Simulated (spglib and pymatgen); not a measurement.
Simulated powder pattern, Co Kα, λ = 1.79026 Å (kinematic, ideal powder, no thermal factors, no anomalous dispersion; the 14 strongest lines at most, above 1 %, up to 2θ = 90°):

```json
[
 {"2θ (°)": "14.92", "I/Imax (%)": "94"},
 {"2θ (°)": "27.53", "I/Imax (%)": "9.9"},
 {"2θ (°)": "30.10", "I/Imax (%)": "50"},
 {"2θ (°)": "34.98", "I/Imax (%)": "45"},
 {"2θ (°)": "40.82", "I/Imax (%)": "100"},
 {"2θ (°)": "49.03", "I/Imax (%)": "21"},
 {"2θ (°)": "54.48", "I/Imax (%)": "37"},
 {"2θ (°)": "56.82", "I/Imax (%)": "11"},
 {"2θ (°)": "60.85", "I/Imax (%)": "52"},
 {"2θ (°)": "63.51", "I/Imax (%)": "24"},
 {"2θ (°)": "66.40", "I/Imax (%)": "13"},
 {"2θ (°)": "80.69", "I/Imax (%)": "12"},
 {"2θ (°)": "87.61", "I/Imax (%)": "13"},
 {"2θ (°)": "88.45", "I/Imax (%)": "10"}
]
```

Q: Which structure gives this pattern?
A. Rb(PRh)2, I4/mmm (No. 139), a = b = 3.9110 Å, c = 13.7903 Å, α = β = γ = 90.00°
B. K(PRh)2, I4/mmm (No. 139), a = b = 3.8998 Å, c = 13.1542 Å, α = β = γ = 90.00°
C. Sr(PRh)2, I4/mmm (No. 139), a = b = 3.9229 Å, c = 11.9952 Å, α = β = γ = 90.00°
D. Rb2RhF6, P-3m1 (No. 164), a = b = 5.9070 Å, c = 4.7674 Å, α = β = 90.00°, γ = 120.00°

A: A, Rb(PRh)2, I4/mmm (No. 139), a = b = 3.9110 Å, c = 13.7903 Å, α = β = γ = 90.00°

Other candidates: K(PRh)2, DFT-relaxed, Materials Project mp-12098; Sr(PRh)2, DFT-relaxed, Materials Project mp-8581; Rb2RhF6, DFT-relaxed, Materials Project mp-22214.

Coordinates from mp-1207113 of the Materials Project (computed, not measured). Analysis: spglib and pymatgen, 0.01 Å.
